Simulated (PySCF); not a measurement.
Gas-phase reaction: GeF2 + HF ⇌ GeF3 + H

Computed with PySCF and rigid-rotor harmonic-oscillator thermochemistry at 1 bar. † marks an energy on the PBE0/def2-TZVP geometry and frequencies. Open shells (unrestricted): GeF3 (multiplicity 2), H (multiplicity 2); the rest are closed-shell singlets. B3LYP is the form with VWN-RPA correlation. Ge: all electrons, no relativistic terms. GeF3: computed as isolated molecules; such fragments, hydroxides, amides, oligomers or adducts are transient or little studied in the gas.

r2SCAN/def2-TZVP† gives ΔH°(298 K) = 230 kJ.

### Question
What do B3LYP/def2-TZVP†, LDA/def2-TZVP†, M06-2X/def2-TZVP† give?

### Answer
B3LYP/def2-TZVP†: 271 kJ; LDA/def2-TZVP†: 265 kJ; M06-2X/def2-TZVP†: 228 kJ. For scale, ΔH°(298 K) is 230 kJ at this level, 262 kJ at ωB97M-V/def2-TZVP†, and runs from 149 to 353 kJ over the 20 levels computed.
